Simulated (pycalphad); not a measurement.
CALPHAD calculation (pycalphad, COST 507 light-alloy database (1999)), 1 atm. These are 1990s assessments: newer ones move some temperatures and phases. Diffusion is slow at the low end, where real alloys seldom reach equilibrium.

Q: How does the equilibrium phase assembly of Cr-14.5Al (at.%) change on cooling from 2350 K to 510 K?

A: 
| T (K) | phases above | phases below |
|---|---|---|
| 2145.2 | liquid | bcc + liquid |
| 2112.9 | bcc + liquid | bcc |
Changes were sought between steps of 40 K, so a narrower field can be missed.
